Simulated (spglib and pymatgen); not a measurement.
```cif
data_GeS2Y3
_chemical_formula_sum 'Y3 Ge1 S2'
_space_group_name_H-M_alt 'P-3m1'
_space_group_IT_number 164
_space_group_name_Hall '-P 3 2"'
_cell_length_a 4.02749
_cell_length_b 4.02749
_cell_length_c 9.75566
_cell_angle_alpha 90.000
_cell_angle_beta 90.000
_cell_angle_gamma 120.000
loop_
_atom_site_label
_atom_site_type_symbol
_atom_site_symmetry_multiplicity
_atom_site_Wyckoff_symbol
_atom_site_fract_x
_atom_site_fract_y
_atom_site_fract_z
_atom_site_occupancy
Y1 Y 2 d 0.33333 0.66667 0.16439 1
Y2 Y 1 b 0.00000 0.00000 0.50000 1
Ge1 Ge 1 a 0.00000 0.00000 0.00000 1
S1 S 2 d 0.66667 0.33333 0.34151 1
```

### Question
Describe the stacking of atomic layers parallel to (110) and the surface mesh of an ideal cut.

### Answer
Surface mesh 6.976 Å × 9.756 Å, angle 90.0°, area 68.05 Å². The stacking repeats (up to a lateral shift) every 2.014 Å. Layers (atoms within 0.1 Å grouped), per mesh:

```csv
layer,height (Å),atoms,gap to next (Å)
1,0.00,S2 Y3 Ge,2.01
```

The structure is the DFT-relaxed one (GGA, GGA+U or r2SCAN) of Materials Project entry mp-1216054. (spglib and pymatgen; tolerance 0.01 Å.)
